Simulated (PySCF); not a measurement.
Gas-phase reaction: CHCl2 + 3 CH → 2 CCl + C2H4

Energies from PySCF (xtb for GFN2), thermal terms from the rigid-rotor harmonic-oscillator model, ideal gas at 1 bar. † marks an energy on the PBE0/def2-TZVP geometry and frequencies; other levels use their own. 6-31G* has spherical d functions here. Open shells (unrestricted): CHCl2 (multiplicity 2), CH (multiplicity 2, electronic degeneracy 4), CCl (multiplicity 2, electronic degeneracy 4); the rest are closed-shell singlets. GFN2 has no spin-polarisation term. Spin-orbit splitting is ignored; it lowers the true energy and changes the entropy of CH, CCl. B3LYP is the form with VWN-RPA correlation. CHCl2: computed as isolated molecules; such fragments, hydroxides, amides, oligomers or adducts are transient or little studied in the gas. The harmonic model lacks anharmonicity and excited electronic states, which grow with temperature; levels with a mode under 35 cm⁻¹ are left out. Warning, spin contamination: CH (BLYP/def2-TZVP†, M06-2X/def2-TZVP†, PBE/def2-TZVP†, PBE0/def2-QZVP†, ωB97M-V/def2-TZVP†, ωB97X-V/def2-TZVP†).

```tsv
level	ΔE electronic, kJ	ΔH°(298 K), kJ	ΔS°(298 K), J/K	ΔG°(1600 K), kJ
B3LYP/6-31G*	-995	-952	-160	-671
BLYP/def2-TZVP†	-1015	-972	-162	-689
GFN2-xTB	-1181	-1137	-163	-851
M06-2X/def2-TZVP†	-1000	-957	-162	-674
PBE/def2-TZVP†	-1060	-1017	-162	-734
PBE0/def2-QZVP†	-1012	-970	-162	-687
ωB97M-V/def2-TZVP†	-1000	-958	-162	-674
ωB97X-V/def2-TZVP†	-991	-948	-162	-665
```
ΔH° is lowest at GFN2-xTB and highest at ωB97X-V/def2-TZVP†. No reference value is set beside these.
